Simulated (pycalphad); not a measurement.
An equivalent pycalphad script:

```python
from pycalphad import Database, equilibrium, calculate, variables as v
import numpy as np
db = Database('COST507.tdb')
comps = ['CE', 'AL', 'VA']
phases = ['AL11_CEND3H', 'AL11_CEND3L', 'AL2_CEND', 'AL3_CEND', 'AL_CEND', 'AL_CEND3H', 'AL_CEND3L', 'BCC_A2', 'FCC_A1', 'LIQUID']
eq = equilibrium(db, comps, phases, {v.X('AL'): 0.913, v.T: np.arange(1750, 499, -40), v.P: 101325, v.N: 1}, output=['HM', 'SM'])
```

Computed with pycalphad from the COST 507 light-alloy database (1999), at 1 atm. The data set is of 1999 and partly superseded. Phase fractions are per mole of atoms.

Results at three of the temperatures:

```
T = 1630.00 K, P = 101325 Pa, N = 1 mol of atoms
G = -110956 J/mol, H = 37229 J/mol, S = 90.91 J/(mol K)  (SER reference)
chemical potentials (J/mol): Ce -260910, Al -96667
phase             fraction      x(Ce)      x(Al)
LIQUID              1.0000     0.0870     0.9130
```

```
T = 790.00 K, P = 101325 Pa, N = 1 mol of atoms
G = -45898 J/mol, H = -2676 J/mol, S = 54.71 J/(mol K)  (SER reference)
chemical potentials (J/mol): Ce -216666, Al -29625
phase             fraction      x(Ce)      x(Al)
FCC_A1              0.5940      1e-14     1.0000
AL11_CEND3L         0.4060     0.2143     0.7857
```

```
T = 710.00 K, P = 101325 Pa, N = 1 mol of atoms
G = -41649 J/mol, H = -5101 J/mol, S = 51.48 J/(mol K)  (SER reference)
chemical potentials (J/mol): Ce -212340, Al -25384
phase             fraction      x(Ce)      x(Al)
FCC_A1              0.5940      1e-14     1.0000
AL11_CEND3L         0.4060     0.2143     0.7857
```

Changes of the phase set, refined by bisection:

```csv
T (°C),phases above,phases below
1010.9,liquid,AL11_CEND3L + liquid
623.8,AL11_CEND3L + liquid,AL11_CEND3L + fcc
```

Database names, with the compositions (at.%) that they take in these runs: AL11_CEND3L: Al 79 Ce 21. FCC_A1 is fcc.
